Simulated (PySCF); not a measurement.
The bridging unit E of a benzo-fused heterole is swapped. Gas-phase values, no solvent. Strings in code marks are SMILES.

The four lowest singlet excitations (Tamm–Dancoff). All values below come from PBE-D3(BJ)/def2-TZVP // PBE0-D3(BJ)/def2-SVP in PySCF. Excitations are Tamm–Dancoff values on a coarser integration grid. The basis has no diffuse functions, so Rydberg states are missing or too high.

```
state  energy (eV)  wavelength (nm)  oscillator strength
-----  -----------  ---------------  -------------------
S1            3.11              398                0.028
S2            3.64              341                0.000
S3            3.86              321                0.033
S4            4.13              300                0.000
```

### Question
Name which member gives these states.
A. `[CH]1=Cc2cccc[c]2[AlH]1`
B. `c1ccc2occc2c1`
C. `Cn1ccc2ccccc21`
D. `CB1C=Cc2ccccc21`

### Answer
A, `[CH]1=Cc2cccc[c]2[AlH]1`
